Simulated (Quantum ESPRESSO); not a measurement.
# Ce3InC: parallel and opposed starts

A self-consistent run ends on one state, which hangs on the start. Several orders of Ce3InC are started in Quantum ESPRESSO and their energies compared.

Method: PBE with U = 4.8 eV on Ce f (atomic projectors); plane waves with SSSP 1.3 efficiency PBE potentials, no spin-orbit coupling, in Quantum ESPRESSO 7.5.

This is a report of a sequence of runs, with most program output left out.

## (1) Set-up

Symmetry: Pm-3m, No. 221, cubic system. Conventional cell: a = 5.122 Å, b = 5.122 Å, c = 5.122 Å, α = 90.00°, β = 90.00°, γ = 90.00°. Nearest to Ce lie 2 C at 2.56 Å and 8 Ce at 3.62 Å and 4 In at 3.62 Å. In has 12 Ce at 3.62 Å nearest. Nearest to C lie 6 Ce at 2.56 Å. Farther neighbours are not listed.

The cell comes from the Crystallography Open Database.

## (2) Run 1, typed as ferro +++

The signs are those of the starting moments on the seeded atoms, the atoms that are given a moment.

Contents of pw.in:

```
&CONTROL
  calculation = 'scf'
  prefix = 'pwscf'
  outdir = './tmp'
  pseudo_dir = './pseudo'
  disk_io = 'nowf'
  tprnfor = .true.
  tstress = .true.
/
&SYSTEM
  ibrav = 0
  celldm(1) = 8
  nat = 5
  ntyp = 3
  ecutwfc = 50
  ecutrho = 400
  nbnd = 38
  occupations = 'smearing'
  smearing = 'fd'
  degauss = 0.00734986
  nspin = 2
  starting_magnetization(1) = 0.0833
  starting_magnetization(2) = 0
  starting_magnetization(3) = 0
/
&ELECTRONS
  conv_thr = 1d-08
  electron_maxstep = 150
  mixing_beta = 0.3
/
ATOMIC_SPECIES
Ce    140.1160 Ce.paw.z_12.atompaw.wentzcovitch.v1.2.upf
In    114.8180 In.pbe-dn-rrkjus_psl.0.2.2.UPF
C      12.0110 C.pbe-n-kjpaw_psl.1.0.0.UPF
CELL_PARAMETERS alat
   1.2098735297151    0.0000000000000    0.0000000000000
   0.0000000000000    1.2098735297151    0.0000000000000
   0.0000000000000    0.0000000000000    1.2098735297151
ATOMIC_POSITIONS crystal
Ce      0.5000000000    0.5000000000    0.0000000000
Ce      0.0000000000    0.5000000000    0.5000000000
Ce      0.5000000000    0.0000000000    0.5000000000
In      0.0000000000    0.0000000000    0.0000000000
C       0.5000000000    0.5000000000    0.5000000000
K_POINTS automatic
6 6 6 0 0 0
HUBBARD {atomic}
U Ce-4f 4.8000
```

On the command line:

```bash
$ OMP_NUM_THREADS=1 mpirun -n 4 pw.x -nk 4 -in pw.in > pw.out
```

Run time: 5.1 min. Hardware: 4 MPI ranks of Arm Neoverse V1, shared host; peak memory 1.9 GiB; 21 min of CPU time.

Spin moment in the atom's sphere by atom:

```
atom  spin moment in the atom's sphere (μB)
 Ce1                                  0.875
 Ce2                                  0.875
 Ce3                                  0.875
 In4                                 -0.021
  C5                                 -0.141
```

Numbers from this step:

| Quantity | Value |
| --- | --- |
| smearing term TS | 0.3579 eV |
| pressure | 1.458 GPa |
| magnetization | 2.87 μB |
| absolute magnetization | 3.239 μB |
| final state | ferromagnetic |

## (3) Start 2: ferri ++−

Contents of pw.in:

```
&CONTROL
  calculation = 'scf'
  prefix = 'pwscf'
  outdir = './tmp'
  pseudo_dir = './pseudo'
  disk_io = 'nowf'
  tprnfor = .true.
  tstress = .true.
/
&SYSTEM
  ibrav = 0
  celldm(1) = 8
  nat = 5
  ntyp = 4
  ecutwfc = 50
  ecutrho = 400
  nbnd = 37
  occupations = 'smearing'
  smearing = 'fd'
  degauss = 0.00734986
  nspin = 2
  starting_magnetization(1) = 0.0833
  starting_magnetization(2) = -0.0833
  starting_magnetization(3) = 0
  starting_magnetization(4) = 0
/
&ELECTRONS
  conv_thr = 1d-08
  electron_maxstep = 150
  mixing_beta = 0.3
/
ATOMIC_SPECIES
Ce1   140.1160 Ce.paw.z_12.atompaw.wentzcovitch.v1.2.upf
Ce2   140.1160 Ce.paw.z_12.atompaw.wentzcovitch.v1.2.upf
In    114.8180 In.pbe-dn-rrkjus_psl.0.2.2.UPF
C      12.0110 C.pbe-n-kjpaw_psl.1.0.0.UPF
CELL_PARAMETERS alat
   1.2098735297151    0.0000000000000    0.0000000000000
   0.0000000000000    1.2098735297151    0.0000000000000
   0.0000000000000    0.0000000000000    1.2098735297151
ATOMIC_POSITIONS crystal
Ce1     0.5000000000    0.5000000000    0.0000000000
Ce1     0.0000000000    0.5000000000    0.5000000000
Ce2     0.5000000000    0.0000000000    0.5000000000
In      0.0000000000    0.0000000000    0.0000000000
C       0.5000000000    0.5000000000    0.5000000000
K_POINTS automatic
6 6 6 0 0 0
HUBBARD {atomic}
U Ce1-4f 4.8000
U Ce2-4f 4.8000
```

Elapsed: 34 min, on 4 MPI ranks; peak memory 2.1 GiB.

Residual by cycle:

cycle, log10 residual and a bar from the least value:
```
        1        2.5 ##############################
       15        1.8 #########################
       28        1.0 ####################
       42        0.7 #################
       55       -1.5 ##
       69       -0.2 ###########
       82       -1.4 ##
       96        1.2 #####################
      109        0.1 #############
      123       -1.6 #
      136        0.1 #############
      150       -1.7
```

The run stopped without converging, so none of its numbers is a property of the system.

After 150 cycles the residual stands at 0.018, against 0.14 at cycle 76 and a least value of 0.015. The cap of 150 cycles in the input ended the loop.

## (4) Run 3 (no spin polarisation)

Contents of pw.in:

```
&CONTROL
  calculation = 'scf'
  prefix = 'pwscf'
  outdir = './tmp'
  pseudo_dir = './pseudo'
  disk_io = 'nowf'
  tprnfor = .true.
  tstress = .true.
/
&SYSTEM
  ibrav = 0
  celldm(1) = 8
  nat = 5
  ntyp = 3
  ecutwfc = 50
  ecutrho = 400
  nbnd = 36
  occupations = 'smearing'
  smearing = 'fd'
  degauss = 0.00734986
/
&ELECTRONS
  conv_thr = 1d-08
  electron_maxstep = 150
  mixing_beta = 0.3
/
ATOMIC_SPECIES
Ce    140.1160 Ce.paw.z_12.atompaw.wentzcovitch.v1.2.upf
In    114.8180 In.pbe-dn-rrkjus_psl.0.2.2.UPF
C      12.0110 C.pbe-n-kjpaw_psl.1.0.0.UPF
CELL_PARAMETERS alat
   1.2098735297151    0.0000000000000    0.0000000000000
   0.0000000000000    1.2098735297151    0.0000000000000
   0.0000000000000    0.0000000000000    1.2098735297151
ATOMIC_POSITIONS crystal
Ce      0.5000000000    0.5000000000    0.0000000000
Ce      0.0000000000    0.5000000000    0.5000000000
Ce      0.5000000000    0.0000000000    0.5000000000
In      0.0000000000    0.0000000000    0.0000000000
C       0.5000000000    0.5000000000    0.5000000000
K_POINTS automatic
6 6 6 0 0 0
HUBBARD {atomic}
U Ce-4f 4.8000
```

The job ended after 4.6 min (4 MPI ranks; peak memory 1.7 GiB; 19 min of CPU time).

Read from the output:

```yaml
smearing_term_ts: 0.3847 eV
pressure: -3.027 GPa
final_state: non-magnetic (no spin polarisation)
```

## (5) Energies of the orders

An order is kept where moments of 0.15 μB or more survive with the typed signs; meshes match where a doubled cell samples the same k points as the first cell.

Orders:

```
               start    final state  typed order kept  energy over the lowest (meV a seeded atom)  largest site moment (μB)  net moment (μB a cell of the first run)  mesh matched  CPU time (s)
           ferro +++  ferromagnetic               yes                                           0                    0.8747                                     2.87           yes          1235
no spin polarisation   non-magnetic                 -                                       342.8                         0                                        0           yes          1111
```

## (6) Occupations of the corrected shells in the lowest state

Occupations of the Hubbard shells:

```
block  type  shell  spin  electrons                         occupation numbers
    1    Ce     4f    up     0.9994  0.003 0.007 0.008 0.008 0.022 0.475 0.475
    1    Ce     4f  down     0.0689  0.002 0.004 0.004 0.005 0.014 0.014 0.025
    2    Ce     4f    up     0.9994  0.003 0.007 0.008 0.008 0.022 0.475 0.475
    2    Ce     4f  down     0.0689  0.002 0.004 0.004 0.005 0.014 0.014 0.025
    3    Ce     4f    up     0.9994  0.003 0.007 0.008 0.008 0.022 0.475 0.475
    3    Ce     4f  down     0.0689  0.002 0.004 0.004 0.005 0.014 0.014 0.025
```

## (7) Results

| Quantity | Value |
| --- | --- |
| state of the parallel start | ferromagnetic (from ferro +++) |
| largest site moment | 0.875 μB |
| state without moments (under the same U) | 343 meV a seeded atom higher |

In words: Under a U the spinless run pays the Hubbard penalty of a partly filled shell, so its energy overstates what forming the moments gains. No opposed start converged, so the orders are not ranked. Open 4f shells have many stationary orbital fillings, so the state need not be the lowest, and spin-only moments miss the orbital part. Energies are free energies at an electronic temperature of 1160 K, which lowers moments and differences where the moments are itinerant. Degenerate orbitals of a corrected shell are partly filled. Whether a state of lower symmetry lies under this one was not tested; under a U it often does.

[Logs and program files are shortened in this print: banners, set-up blocks, solver, clock and traceback lines can be left out without a mark of their own.]

[Logs are printed without paths, hosts, clocks, repeated set-up lines and the standing remarks that a program may print on its own settings, such as how far it seeks lower states.]

[Hosts, paths, dates, database ids (printed as entryN), source tags and the programs' standing remarks are cut or masked in the printed files.]

[Where a cell is said to come from a database of computed structures, the database is the Materials Project.]
